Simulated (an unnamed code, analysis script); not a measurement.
## Free-standing square Mo monolayer, spacing 3.288 Å: energy and field at fixed moment, checked by hand

For a free-standing square Mo monolayer, spacing 3.288 Å, rebuild E(M) from the holding fields alone, and find where a free run should settle.

Calculated with the unnamed code; LDA, PAW set soft_1 (files made for PBE).

### 1. The structure

The cell holds 1 atom: 1 Mo. Cell: a = 3.288 Å, b = 3.288 Å, c = 14.000 Å, α = 90.0°, β = 90.0°, γ = 90.0°. An idealised lattice of chosen spacing, in vacuum. Vacuum lies along c.

### 2. One of the runs

input.yaml reads:

```yaml
crystal:
  lattice:
    - [3.288, 0.0, 0.0]
    - [0.0, 3.288, 0.0]
    - [0.0, 0.0, 14.0]
  atoms:
    - { symbol: Mo, position: [0.0, 0.0, 0.5], spin: 0.227 }
magnetization:
  spin_polarized: true
  initial_magnetization: 0.227
  spin_locking: { lock_magnetization: hard }
kpoints:
  mp_grid: { grid: [16, 16, 1] }
hamiltonian:
  xc: lda
  pseudopotentials: { kind: paw, paw: { folder: soft_1 }, xc_functional: pbe }
scf:
  occupations: { method: fermi_dirac, width: 0.1 }
  max_iter: 120
  convergence: { dr2_threshold: 1.0e-08 }
  lower_state_search: "off"
basis:
  ecutwfc: 420.0
```

Command:

```console
> dft run input.yaml --threads 1 --pin off --max-ram 2560MiB --backend cpu --events-out ev --progress --plain --runs-dir out
```

Numbers of over 12 decimals in the logs are rounded to 6 here.

The program printed:

```text
Engine: dft, aarch64-unknown-linux-gnu
Pseudopotentials: kind: paw
Pseudopotential: Mo, paw, valence charge 14, recommended cutoff 420 eV (normal), soft_1/Mo.paw
Functional definition: SPW92
  exchange = slater_x
  correlation = pw_c
Crystal: 1 atoms, lattice volume = 151.353 Å³
Basis set: ecut = 420 eV, 2991 PW (Γ)
[...]
E_nonlocal   = 158.156458
  E_hartree    = 1814.819482
  E_xc         = -165.899909
  E_vxc        = -207.183955  (∫ρ·V_xc dr)
  E_paw        = -3100.615154  (= ΣΔE_a)
  E_vpaw       = -163.904114  (= ΣTr[D̂ρ^β])
  E_aug_tail   = 0.000046  (compensation charges beyond the density's cutoff)
  E_ewald      = 239.745918
  E_core_change = 0.472816  (= ΣΔE_core)
  E_smearing   = -0.170325  (= −TS)
  E_closure    = -0.000000  (closes the sum)
  Σ components = -4836.259793   (vs F -4836.259793, Δ=0.00e0)
[key lines of the parts left out:]
SCF converged after 12 iterations
Magnetization: 0.2270 μB (7.1135 up, 6.8865 down)
Free energy (F): -4836.259793 eV
Fermi energy:    -2.148208 (↑ -2.200449, ↓ -2.095967) eV
```

Run time: 7.6 s. Hardware: 1 thread of Arm Neoverse V2, shared host; peak memory 0.4 GiB.

### 3. The table

The runs differ in the fixed total moment M alone. Energies count from a run without spin. The field is B = (E_F↑ − E_F↓)/2μB.

| M (μB a cell) | E (meV a cell) | B (T) |
| --- | --- | --- |
| 0.227 | -6.15 | -903 |
| 0.455 | -22.56 | -1534 |
| 0.682 | -45.39 | -1903 |
| 0.909 | -71.77 | -2088 |
| 1.136 | -99.76 | -2161 |
| 1.364 | ? | -2185 |
| 1.591 | -157.23 | -2192 |
| 1.818 | -186.07 | -2198 |
| 2.045 | -214.98 | -2201 |
| 2.273 | -243.95 | -2184 |
| 2.5 | -272.36 | -2135 |

Wanted: E at M = 1.364 μB.

### 4. The relation

Moving δN electrons from the down to the up channel costs (E_F↑ − E_F↓) δN and raises M by 2 μB δN, so dE/dM = (E_F↑ − E_F↓)/2μB = B, and one tesla is 0.05788 meV per μB. Between neighbours the trapezoid rule gives ΔE ≈ ½ (B₁ + B₂) ΔM × 0.05788:

| from M | to M | ΔE by the rule (meV) | ΔE of the runs (meV) |
| --- | --- | --- | --- |
| 0.227 | 0.455 | -16.08 | -16.41 |
| 0.455 | 0.682 | -22.59 | -22.83 |
| 0.682 | 0.909 | -26.22 | -26.38 |
| 0.909 | 1.136 | -27.91 | -28.00 |
| 1.136 | 1.364 | -28.68 | ? |
| 1.364 | 1.591 | -28.75 | ? |
| 1.591 | 1.818 | -28.84 | -28.84 |
| 1.818 | 2.045 | -28.90 | -28.91 |
| 2.045 | 2.273 | -28.94 | -28.97 |
| 2.273 | 2.5 | -28.38 | -28.41 |

So E(1.364) ≈ -99.76 + ½ × (-2161 + -2185) × 0.228 × 0.05788 = -128.4 meV.

### 5. Results

```
predicted energy : -128 meV
computed energy  : -128 meV
```

**Reading.** The rule predicts -128.4 meV, and the run gave -128.5 meV; the trapezoid rule takes B as linear between the points. The field is negative throughout, so the minimum lies beyond the range; a free run settled at 3.71 μB. Only parallel starts were used; spin–orbit coupling and spin fluctuations are left out. Energies are free energies at a smearing of 0.1 eV, and with partly filled levels differences shift, at times strongly, as the smearing goes to zero. The cell was taken as built, with atoms unrelaxed. In doubt: the program's search for lower states was switched off, so a lower magnetic state than those reached may exist.

[Logs and program files are shortened in this print: banners, set-up blocks, solver, clock and traceback lines can be left out without a mark of their own.]

[Logs are printed without paths, hosts, clocks, repeated set-up lines and the standing remarks that a program may print on its own settings, such as how far it seeks lower states.]

[Hosts, paths, dates, database ids (printed as entryN), source tags and the programs' standing remarks are cut or masked in the printed files.]
